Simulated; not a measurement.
Job for the program: R-CCSD(T)/cc-pVDZ on CH4BBrO (SMILES COBBr), a point of a torsion scan. The run froze 17 orbitals, filled d shells among them.

Input for the program:
```yaml
crystal:
  periodic: [false, false, false]
  atoms:
    - {symbol: C, position_ang: [-1.14847572, 0.02494083, 0.10807075]}
    - {symbol: O, position_ang: [0.05329701, -0.27768886, -0.55260832]}
    - {symbol: B, position_ang: [1.31726400, -0.25694438, -0.20496444]}
    - {symbol: Br, position_ang: [2.15055570, 1.34665099, 0.39862074]}
    - {symbol: H, position_ang: [-1.03684659, 0.88884436, 0.77316439]}
    - {symbol: H, position_ang: [-1.45645311, -0.84806521, 0.68764131]}
    - {symbol: H, position_ang: [-1.90479407, 0.24457569, -0.64652555]}
    - {symbol: H, position_ang: [2.02577392, -1.12275705, -0.56405296]}
basis:
  gaussian:
    orbitals: cc-pVDZ
magnetization: {spin_polarized: false}
correlation: {method: ccsd_t, electrons: outside_noble_gas}
scf: {lower_state_search: off}
```

Question: What total energy does the run end on?

Answer: -2712.7757 hartree (reference determinant -2712.1998, T1 diagnostic 0.013).
